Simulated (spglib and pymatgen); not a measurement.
TiNi4GeO8: one structure

A powder of TiNi4GeO8 is cubic.

Simulated powder pattern, Cu Kα, λ = 1.54184 Å (kinematic, ideal powder, no thermal factors, no anomalous dispersion; the 18 strongest lines at most, above 1 %, up to 2θ = 90°):

```csv
2θ (°),I/Imax (%)
18.37,8.6
21.24,1.9
30.22,25
35.59,100
37.23,11
43.26,21
47.37,2.1
53.67,9.3
57.22,32
62.84,44
66.07,1.5
71.30,3.7
74.35,10
75.36,5.4
79.35,3.2
87.19,4.4
```

Question: Index the lines and give the lattice centring and cell parameters.

Answer: With 1/d² = (h² + k² + l²)/a², the values of sin²θ stand in the ratios 3 : 4 : 8 : 11 : 12 : 16 : 19 : 24 : 27 : 32 : 35 : 40 : 43 : 44 : 48 : 56. Centring F, a = 8.3659 Å, b = 8.3659 Å, c = 8.3659 Å, α = 90.00°, β = 90.00°, γ = 90.00°. Lines: 18.37° (111), 21.24° (200), 30.22° (220), 35.59° (311), 37.23° (222), 43.26° (400), 47.37° (331), 53.67° (422), 57.22° (511)+(333), 62.84° (440), 66.07° (531), 71.30° (620), 74.35° (533), 75.36° (622), 79.35° (444), 87.19° (642). The structure behind the pattern has space group F-43m (No. 216); the lines alone need not fix it.

Structure: Materials Project mp-1216682, relaxed with DFT. Worked out with spglib and pymatgen to 0.01 Å.
